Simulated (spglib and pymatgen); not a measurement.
Space group C2/c (No. 15); a = 14.172 Å, b = 5.373 Å, c = 15.110 Å, α = 90.00°, β = 90.65°, γ = 90.00°

```json
[
 {"atom": "Ba", "site": "8f", "symmetry": "1", "x": "0.1768", "y": "0.0699", "z": "0.1272"},
 {"atom": "Mn", "site": "8f", "symmetry": "1", "x": "0.1251", "y": "0.0202", "z": "0.3743"},
 {"atom": "Cu", "site": "4b", "symmetry": "-1", "x": "0.0000", "y": "0.5000", "z": "0.0000"},
 {"atom": "F", "site": "8f", "symmetry": "1", "x": "0.0041", "y": "0.0642", "z": "0.8477"},
 {"atom": "F", "site": "8f", "symmetry": "1", "x": "0.3616", "y": "0.2467", "z": "0.0487"},
 {"atom": "F", "site": "8f", "symmetry": "1", "x": "0.2475", "y": "0.0991", "z": "0.4098"},
 {"atom": "F", "site": "8f", "symmetry": "1", "x": "0.0645", "y": "0.4496", "z": "0.1051"},
 {"atom": "F", "site": "8f", "symmetry": "1", "x": "0.3264", "y": "0.3189", "z": "0.2153"},
 {"atom": "F", "site": "8f", "symmetry": "1", "x": "0.1256", "y": "0.2814", "z": "0.2973"},
 {"atom": "F", "site": "8f", "symmetry": "1", "x": "0.0852", "y": "0.2085", "z": "0.4735"}
]
```

Primitive lattice vectors (Å):
```
 7.0859  -2.6863   0.0000
 7.0859   2.6863   0.0000
-0.1723   0.0000  15.1089
```

Compute the reciprocal basis b1, b2, b3 (a_i·b_j = 2π δ_ij).

rows in 1/Å:
```
 0.4434  -1.1695   0.0051
 0.4434   1.1695   0.0051
 0.0000   0.0000   0.4159
```

Zone volume 0.4312 Å⁻³.

Reduce the Γ-centred 7×7×3 Monkhorst–Pack mesh by symmetry and time reversal: how many points are left?

44 of 147.

The structure is the DFT-relaxed one (GGA, GGA+U or r2SCAN) of Materials Project entry mp-1045769. Worked out with spglib and pymatgen to 0.01 Å.
